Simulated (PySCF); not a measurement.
Gas-phase reaction: 2 CH2FCF3 → CH4 + 4 F2 + 3 C

Energies from PySCF (xtb for GFN2), thermal terms from the rigid-rotor harmonic-oscillator model, ideal gas at 1 bar. † marks an energy on the PBE0/def2-TZVP geometry and frequencies; other levels use their own. CCSD(T) freezes the core. 6-31G* has spherical d functions here. Open shells (unrestricted): C (multiplicity 3); the rest are closed-shell singlets. GFN2 has no spin-polarisation term. Spin-orbit splitting is ignored; it lowers the true energy and changes the entropy of C. B3LYP is the form with VWN-RPA correlation. CCSD(T) isn't extrapolated to the basis-set limit.

```
level                ΔH°(298 K), kJ
-------------------  --------------
B3LYP/6-31G*                      ?
CCSD(T)/def2-TZVPP†               ?
GFN2-xTB                       4207
PBE/def2-SVP                      ?
PBE/def2-TZVP†                 3921
PBE0/def2-QZVP†                3987
r2SCAN/def2-TZVP†              3940
```

**Question.** What belongs in the gaps?

**Answer.** 
- B3LYP/6-31G*, ΔH°(298 K), kJ: 3866
- CCSD(T)/def2-TZVPP†, ΔH°(298 K), kJ: 3828
- PBE/def2-SVP, ΔH°(298 K), kJ: 4044
